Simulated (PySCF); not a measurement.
Gas-phase reaction: 2 ZrCl3OH + 2 O → 2 ZrO2 + 6 Cl + H2

Energies from PySCF, thermal terms from the rigid-rotor harmonic-oscillator model, ideal gas at 1 bar. S°(298 K) at PBE0/def2-TZVP differs from the NASA 1993 table for ZrO2 (-6 J/mol/K); whether the harmonic model or the table's entry is off was not settled. † marks an energy on the PBE0/def2-TZVP geometry and frequencies; other levels use their own. MP2 freezes the core. Open shells (unrestricted): O (multiplicity 3, electronic degeneracy 9), Cl (multiplicity 2, electronic degeneracy 6); the rest are closed-shell singlets. Spin-orbit splitting is ignored; it lowers the true energy and changes the entropy of O, Cl. Zr: scalar-relativistic def2 core potential, no spin-orbit coupling. ZrCl3OH: computed as isolated molecules; such fragments, hydroxides, amides, oligomers or adducts are transient or little studied in the gas. MP2 isn't extrapolated to the basis-set limit; its ΔH°(298 K) is 1581.2 kJ in def2-SVP and 1614.1 kJ in def2-TZVPP. The harmonic model lacks anharmonicity and excited electronic states, which grow with temperature; levels with a mode under 35 cm⁻¹ are left out. Soft modes under 120 cm⁻¹ make the harmonic entropy rough for ZrCl3OH.

ΔH° and ΔS° at 298 K: HF/def2-TZVP† 1915 kJ, 585 J/K; M06-2X/def2-TZVP† 1762 kJ, 585 J/K; MP2/def2-TZVPP† 1614 kJ, 585 J/K; PBE/def2-SVP 1647 kJ, 587 J/K; PBE0/def2-QZVP† 1718 kJ, 585 J/K; PBE0/def2-TZVP 1718 kJ, 585 J/K.

Q: With the heat capacities included, give log10 K (1 bar) at 500, 800, 1200, 1600, 2500 K from HF/def2-TZVP†, M06-2X/def2-TZVP†, MP2/def2-TZVPP†, PBE/def2-SVP, PBE0/def2-QZVP†, PBE0/def2-TZVP.

A: 
| T (K) | HF/def2-TZVP† | M06-2X/def2-TZVP† | MP2/def2-TZVPP† | PBE/def2-SVP | PBE0/def2-QZVP† | PBE0/def2-TZVP |
|---|---|---|---|---|---|---|
| 500 | -169.6 | -153.7 | -138.2 | -141.6 | -149.1 | -149.1 |
| 800 | -94.9 | -84.9 | -75.2 | -77.3 | -82.0 | -82.0 |
| 1200 | -53.5 | -46.9 | -40.4 | -41.8 | -45.0 | -45.0 |
| 1600 | -33.0 | -28.0 | -23.2 | -24.1 | -26.6 | -26.6 |
| 2500 | -10.9 | -7.8 | -4.7 | -5.2 | -6.8 | -6.8 |
